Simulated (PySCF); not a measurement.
Gas-phase reaction: 3 HF + 4 NH + i-Si4H10 = SiF3NH2 + 3 H3SiNH2

Computed with PySCF and rigid-rotor harmonic-oscillator thermochemistry at 1 bar. † marks an energy on the PBE0/def2-TZVP geometry and frequencies. MP2 freezes the core. Open shells (unrestricted): NH (multiplicity 3); the rest are closed-shell singlets. B3LYP is the form with VWN-RPA correlation. SiF3NH2, H3SiNH2: computed as isolated molecules; such fragments, hydroxides, amides, oligomers or adducts are transient or little studied in the gas. MP2 isn't extrapolated to the basis-set limit; its ΔH°(298 K) is -2123.0 kJ in def2-SVP and -2275.7 kJ in def2-TZVPP. The harmonic model lacks anharmonicity and excited electronic states, which grow with temperature; levels with a mode under 35 cm⁻¹ are left out. Internal rotation in i-Si4H10, SiF3NH2, H3SiNH2 is treated as a harmonic vibration of one conformer, which makes the entropy rough.

ΔH° and ΔS° at 298 K: B3LYP/def2-TZVP† -2169 kJ, -535 J/K; M06-2X/def2-TZVP† -2267 kJ, -535 J/K; MP2/def2-SVP† -2123 kJ, -535 J/K; MP2/def2-TZVPP† -2276 kJ, -535 J/K; PBE/def2-TZVP† -2183 kJ, -535 J/K.

Task: With the heat capacities included, give log10 K (1 bar) at 600, 800, 1600, 1800, 2500 K from B3LYP/def2-TZVP†, M06-2X/def2-TZVP†, MP2/def2-SVP†, MP2/def2-TZVPP†, PBE/def2-TZVP†.

Result: 
| T (K) | B3LYP/def2-TZVP† | M06-2X/def2-TZVP† | MP2/def2-SVP† | MP2/def2-TZVPP† | PBE/def2-TZVP† |
|---|---|---|---|---|---|
| 600 | 160.3 | 168.8 | 156.3 | 169.6 | 161.5 |
| 800 | 112.8 | 119.2 | 109.8 | 119.8 | 113.7 |
| 1600 | 41.6 | 44.8 | 40.1 | 45.1 | 42.1 |
| 1800 | 33.7 | 36.6 | 32.4 | 36.9 | 34.2 |
| 2500 | 16.2 | 18.3 | 15.3 | 18.5 | 16.5 |
